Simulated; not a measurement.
DFT, PBE, plane waves, the program's default PAW files: diamond-structure Si with a vacancy, atoms displaced (Si63), unrelaxed at the host's lattice constant, 63 atoms. Basis and mesh were picked for this test and aren't claimed converged.

```yaml
cell: 10.86, 10.86, 10.86 Å; 90, 90, 90°
distance_to_the_nearest_atom: 2.25 to 2.36 Å
task: single point
k mesh: 2×2×2
hamiltonian.xc: pbe
kind_of_files: paw
scf.occupations.method: gaussian
scf.occupations.width: 0.05 eV
scf.mixing.algorithm: anderson
scf.mixing.ndim: 1
output.forces: true
memory maximum (--max-ram): 200GiB
accuracy: medium (default)
basis.precision: auto (default)
basis.xc_grid: 2 (default)
scf.eigensolver.kind: auto (default)
scf.mixing.preconditioner: auto (default)
scf.convergence.dr2_threshold: 1e-06 (default)
scf.lower_state_search: light (default)
k-points after symmetry: 8
bands_at_the_start: 189
electrons: 252
plane waves at Γ: 25173
cutoff (eV): 420
FFT grid: 75×75×75
symmetry_operations: 1
```

Machine: one whole node, Arm Neoverse V2, 96 cores on 1 socket, no SMT, 1 L3 cache group.

Run on 16 threads, it takes 13 s from launch to exit:

```bash
OMP_NUM_THREADS=16 DFT_TIMINGS=1 dft run --backend cpu --threads 16 --max-ram 200GiB --events-out run.ndjson --runs-dir run.runs --progress --plain run.yaml
```

From its output:

```
precision: basis.precision auto
Crystal: 63 atoms, lattice volume = 1281.532 Å³
Basis set: ecut = 420 eV, 25173 PW (Γ), exchange–correlation on 150×150×150 points (8 copies of the dense FFT grid, shifted against one another)
Bands: 189, of which v1, the nominal top of the filled ones, is band 126 counted from 1 (125 counted from 0)
Symmetry: 1 space group operations
k-points: 8
Initial density: superposition of atomic densities (neutral atoms: chi_scale 0, normalization atom), corrected by the library's trained network
Initial wavefunctions: pseudopotential atomic-orbital guess
Eigensolver: davidson (7 slots)
Real-arithmetic eigensolve: used at every k-point from the start
Memory: 10.31 GiB modelled of 181.82 GiB budget (scf loop, 6 %)
Memory: 2.09 GiB modelled of 181.82 GiB budget (cold-start seed, 1 %)
Memory: 5.55 GiB modelled of 181.82 GiB budget (energy derivatives, 3 %)
all-band conjugate gradients solve this SCF's bands
preconditioner: auto → Kerker
...
── phase timings ───────────────────────
phase                  total
diag                 10.003s
density               0.940s
forces                0.592s
potential             0.446s
complement_search     0.350s
mixing                0.022s
xc_out                0.015s
fermi                 0.004s
paw_out               0.003s
energy                0.003s
energy_assemble       0.002s
hubbard               0.000s
efg                   0.000s
work_function         0.000s
charged_cell          0.000s
Σ                    12.379s
```

Each time is the median wall time of two to five repeats, run one at a time on the otherwise empty machine; start-up is included. Processes are pinned to neighbouring cores unless said otherwise. The build: release build for Arm (Neoverse V2), one process with threads; another build can shift the numbers. Scratch files lie in a memory file system.

**Question.** Read the timing block: which change would cut the largest part, on the same cores and with the result kept within 1.0 meV/atom in energy, 10 meV/Å in forces (largest component)?

**Answer.** The largest part is band solves (diag), 79 % of the time. The iterations made 35435 applications of H to a band, on 8 k-points in 7 slots. One change that relieves it (others may too): going from scf.mixing.algorithm = anderson, scf.mixing.ndim = 1, scf.mixing.preconditioner = auto (default) to scf.mixing.algorithm = auto (default), scf.mixing.ndim = not set, scf.mixing.preconditioner = local_kerker, one of the fastest of the measured ones that keep the result: 13 s to 7.3 s (1.7× as fast). The largest move is in band solves (diag): 10 s to 5.5 s. The band solves carry the change: the iterations make 35435 against 21125 applications of H to a band, at 0.28 against 0.26 ms of diag time each. As resolved by the program: mixer Anderson against MSR1, preconditioner Kerker against local-Kerker. These two results differ by: energy under 0.001 meV/atom, forces (largest component) 0.23 meV/Å. Others tried: scf.mixing.preconditioner = kerker_dos, scf.mixing.algorithm = auto (default), scf.mixing.ndim = not set (7.3 s); scf.mixing.preconditioner = kerker, scf.mixing.algorithm = broyden, scf.mixing.q_tf = 1.5 1/Å, scf.mixing.ndim = not set (7.4 s); scf.mixing.preconditioner = auto (default), scf.mixing.algorithm = anderson, scf.mixing.ndim = not set (7.5 s); scf.mixing.preconditioner = auto (default), scf.mixing.algorithm = broyden, scf.mixing.beta = 1, scf.mixing.ndim = not set (7.5 s); scf.mixing.preconditioner = auto (default), scf.mixing.algorithm = broyden, scf.mixing.beta = 0.7, scf.mixing.ndim = not set (7.5 s); scf.mixing.preconditioner = auto (default), scf.mixing.algorithm = anderson, scf.mixing.ndim = 16 (7.5 s); scf.mixing.preconditioner = auto (default), scf.mixing.algorithm = broyden, scf.mixing.ndim = not set (7.5 s); scf.mixing.preconditioner = kerker, scf.mixing.algorithm = broyden, scf.mixing.ndim = not set (7.5 s); scf.mixing.preconditioner = kerker, scf.mixing.algorithm = auto (default), scf.mixing.ndim = not set (7.8 s); scf.mixing.preconditioner = auto (default), scf.mixing.algorithm = msr1, scf.mixing.ndim = not set (7.8 s); scf.mixing.preconditioner = auto (default), scf.mixing.algorithm = auto (default), scf.mixing.ndim = not set (7.8 s); scf.mixing.preconditioner = auto (default), scf.mixing.algorithm = anderson, scf.mixing.ndim = 4 (7.8 s); scf.mixing.preconditioner = auto (default), scf.mixing.algorithm = auto (default), scf.mixing.ndim = 16 (7.8 s); scf.mixing.preconditioner = auto (default), scf.mixing.algorithm = auto (default), scf.mixing.ndim = 4 (7.8 s); scf.mixing.preconditioner = kerker, scf.mixing.algorithm = broyden, scf.mixing.q_tf = 0.5 1/Å, scf.mixing.ndim = not set (8.3 s); scf.mixing.preconditioner = auto (default), scf.mixing.algorithm = broyden, scf.mixing.beta = 0.3, scf.mixing.ndim = not set (9.0 s); scf.mixing.preconditioner = resta, scf.mixing.algorithm = auto (default), scf.mixing.ndim = not set (9.3 s); scf.mixing.preconditioner = none, scf.mixing.algorithm = auto (default), scf.mixing.ndim = not set (9.3 s); scf.mixing.preconditioner = none, scf.mixing.algorithm = broyden, scf.mixing.ndim = not set (9.5 s); scf.mixing.preconditioner = ldos, scf.mixing.algorithm = auto (default), scf.mixing.ndim = not set (9.7 s); scf.mixing.preconditioner = auto (default), scf.mixing.algorithm = broyden, scf.mixing.beta = 0.1, scf.mixing.ndim = not set (10 s). 1 planned setting was not run, for want of time.

Keys are those of the program.
